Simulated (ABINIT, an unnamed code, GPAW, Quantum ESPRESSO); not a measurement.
# Code comparison for LiMg (P1, 2 atoms in the cell)

Self-consistent single point.

```
LiMg
1.0
    1.54575     0.89244     5.08105
   -1.54575     0.89244     5.08105
    0.00000    -1.78488     5.08105
Li Mg
1 1
Direct
  0.97584   0.99715   0.01715
  0.52416   0.50285   0.48285
```

All programs got the same cell, k-point mesh and kind of occupations (in the unnamed code's words: kpoints.mp_grid.grid = 9 9 9; scf.occupations.method = gaussian; scf.occupations.width = 0.1 eV); potentials, basis and cutoffs are each program's usual ones.

```
code                                                                      model  pressure (GPa)  largest force (eV/Å)   cutoff
----------------  -------------------------------------------------------------  --------------  --------------------  -------
Quantum ESPRESSO            LDA (PZ), GBRV 1.5 ultrasoft (LDA) pseudopotentials           -1.34                 0.188    40 Ry
unnamed                                     LDA (PW92), PAW files made with PBE           -1.34                 0.187  default
GPAW              LDA (Perdew-Wang 92), GPAW PAW datasets LDA (gpaw-data 1.0.1)           -1.25                 0.189   850 eV
ABINIT                                       LDA (PW92), PAW (JTH v2.0 LDA PAW)           -1.63                 0.189    20 Ha
```

The spread over the programs that give each value: pressure within 0.38 GPa; largest force within 0.002 eV/Å.

The starting cell comes from a database of computed structures (which also holds hypothetical and non-ambient phases and stackings), without a prior relaxation at this level. Its atoms were displaced at random from the sites of space group no. 166.

Why do the programs differ, and what cannot be compared?

Differences of this kind can come from the potentials, where these differ, and from what each basis and cutoff leave unconverged. The valence holds different numbers of electrons (Quantum ESPRESSO 13, the unnamed code 13, GPAW 11, ABINIT 13). The zero of total energies and Fermi levels follows the potentials and each program's conventions, so they are not compared here. The unnamed code's pressure is given at a fixed set of plane waves, as the other plane-wave codes print theirs. The same LDA comes in different parametrisations, which differ slightly.

Left out of this page: Elk and FLEUR (not drawn, or without a comparable value).

Keys are those of the unnamed code.
